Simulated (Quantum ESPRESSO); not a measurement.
Field gradients of Cs2TlGaF6 from PBE PAW (JTH datasets; density from pw.x of a modified build of Quantum ESPRESSO, gradients reconstructed from it by a script). The input of pw.x:

```
&CONTROL
  calculation = 'scf'
  prefix = 'x'
  pseudo_dir = './pseudo'
  outdir = './out'
  tprnfor = .true.
/
&SYSTEM
  ibrav = 0
  nat = 10
  ntyp = 4
  ecutwfc = 45
  ecutrho = 180
  occupations = 'fixed'
  nbnd = 47
/
&ELECTRONS
  conv_thr = 1e-11
/
ATOMIC_SPECIES
Cs 132.905 Cs.GGA_PBE-JTH.UPF
Tl 204.380 Tl.GGA_PBE-JTH.UPF
Ga 69.723 Ga.GGA_PBE-JTH.UPF
F 18.998 F.GGA_PBE-JTH.UPF
CELL_PARAMETERS angstrom
    0.000000000000     4.665760000000     4.665760000000
    4.665760000000     0.000000000000     4.665760000000
    4.665760000000     4.665760000000     0.000000000000
ATOMIC_POSITIONS crystal
Cs     0.250000000000     0.250000000000     0.250000000000
Cs     0.750000000000     0.750000000000     0.750000000000
Tl    -0.000000000000     0.000000000000     0.000000000000
Ga     0.500000000000     0.500000000000     0.500000000000
F      0.292050000000     0.707950000000     0.707950000000
F      0.707950000000     0.292050000000     0.292050000000
F      0.707950000000     0.292050000000     0.707950000000
F      0.292050000000     0.707950000000     0.292050000000
F      0.707950000000     0.707950000000     0.292050000000
F      0.292050000000     0.292050000000     0.707950000000
K_POINTS automatic
4 4 4 0 0 0
```
The geometry is a computed Materials Project entry, not a measured one. It is Cs2TlGaF6 in Fm-3m; whether this form has been observed was not checked. Stability against distortions was not tested.

Vzz is the sum of three terms, each taken along its main axis: the smooth valence density, the ions (nucleus and frozen core) with the augmentation charges of all other spheres, and the all-electron minus smooth density in the atom's own sphere. The split hangs on the datasets.  Cores are frozen. Against all-electron runs on small test molecules, this scheme's |Vzz| missed by −6 to +4 % (−29 % in KF) on F.

```
site                         smooth valence density  ions and other spheres  own sphere  Vzz (a.u.)
---------------------------  ----------------------  ----------------------  ----------  ----------
F (atoms 5, 6, 7, 8, 9, 10)                  -0.073                   0.251           ?           ?
```

Q: Some entries are withheld; supply them.

A: 
- F (atoms 5, 6, 7, 8, 9, 10), own sphere: 0.834
- F (atoms 5, 6, 7, 8, 9, 10), Vzz (a.u.): 1.011
